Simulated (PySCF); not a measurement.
Gas-phase reaction: 2 SiF2 + C3H6 (propylene) = Si2C + 2 H + 2 CH2F2

Method: PySCF energies plus ideal-gas RRHO corrections (1 bar). Table values come from the NASA 1993 polynomials. After a fit of one offset per element over all species, the range-separated, M06-2X, PBE0/def2-QZVP and CCSD(T)/def2-TZVPP enthalpies, where run, lie to one side of the table for SiF2 (-43 kJ/mol): a fault of the table's entry, another state or a shared error of the levels is possible; this was not checked at source. † marks an energy on the PBE0/def2-TZVP geometry and frequencies. Open shells (unrestricted): H (multiplicity 2); the rest are closed-shell singlets. For this reaction the table lies outside the span of B3LYP, CCSD(T), M06-2X, MP2, PBE0, r2SCAN, ωB97M-V, ωB97X-V in their largest bases here; which side is off was not settled. The table's entry may be an old estimate for SiF2, Si2C, CH2F2 (not checked at source).

BLYP/def2-TZVP† gives ΔH°(298 K) = 1291.0 kJ.

What does ωB97X-V/def2-TZVP† give, and where does the table lie?

ωB97X-V/def2-TZVP†: 1318.3 kJ. Table: 1222.1 kJ.
